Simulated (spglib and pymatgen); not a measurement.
An unreduced description of a crystal follows.

```cif
data_Er4Ga18Ru6
_chemical_formula_sum 'Er4 Ga18 Ru6'
_space_group_name_H-M_alt 'P 1'
_space_group_IT_number 1
_cell_length_a 7.37154
_cell_length_b 12.12467
_cell_length_c 15.93267
_cell_angle_alpha 26.248
_cell_angle_beta 133.329
_cell_angle_gamma 127.443
loop_
_space_group_symop_operation_xyz
  'x, y, z'
loop_
_atom_site_label
_atom_site_type_symbol
_atom_site_fract_x
_atom_site_fract_y
_atom_site_fract_z
_atom_site_occupancy
Er1 Er 0.61367 0.39408 0.51634 1
Er2 Er 0.78735 0.22040 0.19002 1
Er3 Er 0.93595 0.71636 0.19406 1
Er4 Er 0.10963 0.54268 0.86774 1
Ga1 Ga 0.66688 0.87867 0.53175 1
Ga2 Ga 0.95010 0.70717 0.53053 1
Ga3 Ga 0.13644 0.56613 0.53056 1
Ga4 Ga 0.42776 0.88415 0.85355 1
Ga5 Ga 0.10044 0.55683 0.18087 1
Ga6 Ga 0.44588 0.90227 0.18087 1
Ga7 Ga 0.58686 0.37063 0.85352 1
Ga8 Ga 0.27194 0.27361 0.63681 1
Ga9 Ga 0.05642 0.05809 0.85233 1
Ga10 Ga 0.76390 0.19359 0.53056 1
Ga11 Ga 0.27742 0.03449 0.20321 1
Ga12 Ga 0.77320 0.22959 0.85355 1
Ga13 Ga 0.47863 0.85140 0.05902 1
Ga14 Ga 0.24467 0.08536 0.32506 1
Ga15 Ga 0.45136 0.66315 0.74727 1
Ga16 Ga 0.62286 0.37993 0.20321 1
Ga17 Ga 0.95940 0.74317 0.85352 1
Ga18 Ga 0.29554 0.05261 0.53053 1
Ru1 Ru 0.03880 0.14553 0.51489 1
Ru2 Ru 0.36165 0.46838 0.19204 1
Ru3 Ru 0.86165 0.96838 0.19204 1
Ru4 Ru 0.53880 0.64553 0.51489 1
Ru5 Ru 0.18450 0.29123 0.86919 1
Ru6 Ru 0.68450 0.79123 0.86919 1
```

Task: Find the space group, the conventional cell and the occupied Wyckoff positions.

Result: Orthorhombic, point group mmm, Pearson symbol oS56; the primitive cell holds 28 atoms. Sites, in one of the equivalent choices of origin:

Space group Cmcm (No. 63); a = 12.696 Å, b = 7.495 Å, c = 9.626 Å, α = 90.00°, β = 90.00°, γ = 90.00°

| atom | site | symmetry | x | y | z |
|---|---|---|---|---|---|
| Er | 8g | ..m | 0.3389 | 0.3368 | 0.2500 |
| Ga | 4c | m2m | 0.0000 | 0.1330 | 0.2500 |
| Ga | 16h | 1 | 0.1637 | 0.1748 | 0.0773 |
| Ga | 8f | m.. | 0.0000 | 0.6615 | 0.0637 |
| Ga | 8g | ..m | 0.1078 | 0.4475 | 0.2500 |
| Ru | 8e | 2.. | 0.3229 | 0.0000 | 0.0000 |
| Ru | 4a | 2/m.. | 0.0000 | 0.0000 | 0.0000 |

Coordinates from mp-1212887 of the Materials Project (computed, not measured). (spglib and pymatgen; tolerance 0.01 Å.)
